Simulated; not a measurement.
Subject: the formation energy of the neutral V_N in VN (rock salt, Fm-3m). Reaction: 8 VN (rock salt) → cell A + 1/2 N2 (gas).

Cell A: a supercell of 16 sites of VN (rock salt, Fm-3m) with one empty N site amid 6 V; partly filled levels (a metallic host or states in the gap) with PBE; an odd number of electrons; spin state with PBE: moments up on 1 and down on 1 atoms, net moment 0.0 μB a cell, k-point mesh 6×6×6.
```
CELL_PARAMETERS angstrom
      5.82244     0.00000     0.00000
      2.91122     5.04238     0.00000
      2.91122     1.68079     4.75400
ATOMIC_POSITIONS crystal
  V  0.00000 0.00000 0.00000
  V  0.00683 0.00683 0.49317
  N  0.25000 0.25000 0.75000
  V  0.00683 0.49317 0.00683
  N  0.25000 0.75000 0.25000
  V  0.00683 0.49317 0.49317
  N  0.25000 0.75000 0.75000
  V  0.49317 0.00683 0.00683
  N  0.75000 0.25000 0.25000
  V  0.49317 0.00683 0.49317
  N  0.75000 0.25000 0.75000
  V  0.49317 0.49317 0.00683
  N  0.75000 0.75000 0.25000
  V  0.50000 0.50000 0.50000
  N  0.75000 0.75000 0.75000
```
Directions of the spins with PBE, in the order of the atoms (0 for none): + 0 0 0 0 0 0 0 0 0 0 0 0 - 0.

Reference: VN (rock salt, Fm-3m), 16 atoms in the cell, a perfect crystal on lattice vectors that match the other cells'; metallic (partly filled levels) with PBE; spin state with PBE: moments up on 4 and down on 4 atoms, net moment 0.0 μB a cell, k-point mesh 6×6×6 on the run's own vectors.

Reference: an isolated N2 molecule (singlet) in a box of 11 × 11 × 13 Å.

Plane-wave PAW calculations with the program, its default PAW set, cutoff 420 eV. The structures are at rest with PBE, within the held lattices. Neutral cells; Fermi-Dirac smearing of at most 0.05 eV in the solids, energies taken to zero width. A dispersion term (D3(BJ), or D4 for r2SCAN) was computed beside these levels and is taken off wherever the name lacks it. No zero-point or thermal terms. The structures are the rest points that the relaxations reached, not proven lowest. The d electrons get no Hubbard U. No search over spin orders was made beyond those shown. Values are for these cell sizes. The cell is small for its defects, so this is an ordered compound on the host's lattice rather than an isolated defect. The value holds for the reservoirs listed; other chemical potentials shift it. Cell A has symmetry Fm-3m and got no random move, so less symmetric positions, which may lie lower, weren't tried.

Problem. Predict the value from PBE.

Solution. 0.73 eV, for 8 VN (rock salt) → cell A + 1/2 N2 (gas).
